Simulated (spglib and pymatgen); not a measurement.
EuAl3Si: tetragonal, a = 4.3452 Å, b = 4.3452 Å, c = 10.8607 Å, α = 90.00°, β = 90.00°, γ = 90.00°.

Problem. Compute d for (1 -1 3) and (1 0 -1) and their interplanar angle.

Solution. d(1 -1 3) = 2.343 Å, d(1 0 -1) = 4.034 Å, angle between normals 74.9°; both lie in the zone [141].

Problem. Give the spacings of the planes (-2 3 0) and (3 1 -2) and the angle between them.

Solution. d(-2 3 0) = 1.205 Å, d(3 1 -2) = 1.332 Å, angle between normals 104.8°; both lie in the zone [-6 -4 -11].

Problem. Compute d for (302) and (-2 3 1) and their interplanar angle.

Solution. d(302) = 1.399 Å, d(-2 3 1) = 1.198 Å, angle between normals 120.3°; both lie in the zone [-6 -7 9].

Coordinates from mp-1225249 of the Materials Project (computed, not measured). (spglib and pymatgen; tolerance 0.01 Å.)
